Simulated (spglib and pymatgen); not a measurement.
# TmSnRh: a form to analyse

The cell below is in an arbitrary setting: basis, origin, orientation and order of atoms are not standard.

```cif
data_Rh3Sn3Tm3
_chemical_formula_sum 'Rh3 Sn3 Tm3'
_space_group_name_H-M_alt 'P 1'
_space_group_IT_number 1
_cell_length_a 8.40192
_cell_length_b 8.40192
_cell_length_c 8.40192
_cell_angle_alpha 53.306
_cell_angle_beta 53.306
_cell_angle_gamma 101.969
loop_
_space_group_symop_operation_xyz
  'x, y, z'
loop_
_atom_site_label
_atom_site_type_symbol
_atom_site_fract_x
_atom_site_fract_y
_atom_site_fract_z
_atom_site_occupancy
Rh1 Rh 0.24332 0.83824 0.63362 1
Rh2 Rh 0.40999 0.67158 0.13362 1
Rh3 Rh 0.07666 0.00491 0.13362 1
Sn1 Sn 0.74332 0.60419 0.86767 1
Sn2 Sn 0.47737 0.07229 0.66552 1
Sn3 Sn 0.00927 0.33824 0.86767 1
Tm1 Tm 0.84029 0.83824 0.03665 1
Tm2 Tm 0.24332 0.43521 0.03665 1
Tm3 Tm 0.64635 0.24127 0.82756 1
```

### Question
Find the space group, the conventional cell and the occupied Wyckoff positions.

### Answer
Hexagonal, point group -6m2, Pearson symbol hP9; the primitive cell holds 9 atoms. Sites, in one of the equivalent choices of origin:

Space group P-62m (No. 189); a = b = 7.5380 Å, c = 3.7109 Å, α = β = 90.00°, γ = 120.00°

```json
[
 {"atom": "Tm", "site": "3f", "symmetry": "m2m", "x": "0.0000", "y": "0.4030", "z": "0.0000"},
 {"atom": "Sn", "site": "3g", "symmetry": "m2m", "x": "0.2660", "y": "0.2660", "z": "0.5000"},
 {"atom": "Rh", "site": "2d", "symmetry": "-6..", "x": "0.3333", "y": "0.6667", "z": "0.5000"},
 {"atom": "Rh", "site": "1a", "symmetry": "-62m", "x": "0.0000", "y": "0.0000", "z": "0.0000"}
]
```

Coordinates from mp-11974 of the Materials Project (computed, not measured). Analysis: spglib and pymatgen, 0.01 Å.
